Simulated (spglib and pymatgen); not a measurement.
Here is the system:

```yaml
crystal:
  lattice:
    - [2.20572, -6.21994, 0.00000]
    - [2.20572, 6.21994, 0.00000]
    - [0.00000, 0.00000, 4.54415]
  atoms:
    - { symbol: In, position: [0.38638, 0.61362, 0.25010] }
    - { symbol: In, position: [0.61362, 0.38638, 0.75010] }
    - { symbol: Cl, position: [0.15554, 0.84446, 0.26590] }
    - { symbol: Cl, position: [0.84446, 0.15554, 0.76590] }
```

Find the space group, the conventional cell and the occupied Wyckoff positions.

Orthorhombic, point group mm2, Pearson symbol oS8; the primitive cell holds 4 atoms. Sites, in one of the equivalent choices of origin:

Space group Cmc2₁ (No. 36); a = 4.411 Å, b = 12.440 Å, c = 4.544 Å, α = 90.00°, β = 90.00°, γ = 90.00°

```
atom  site  symmetry       x       y       z
----  ----  --------  ------  ------  ------
In      4a       m..  0.0000  0.6136  0.2501
Cl      4a       m..  0.0000  0.1555  0.7659
```

The structure is the DFT-relaxed one (GGA, GGA+U or r2SCAN) of Materials Project entry mp-571636. By spglib and pymatgen, symprec 0.01 Å.
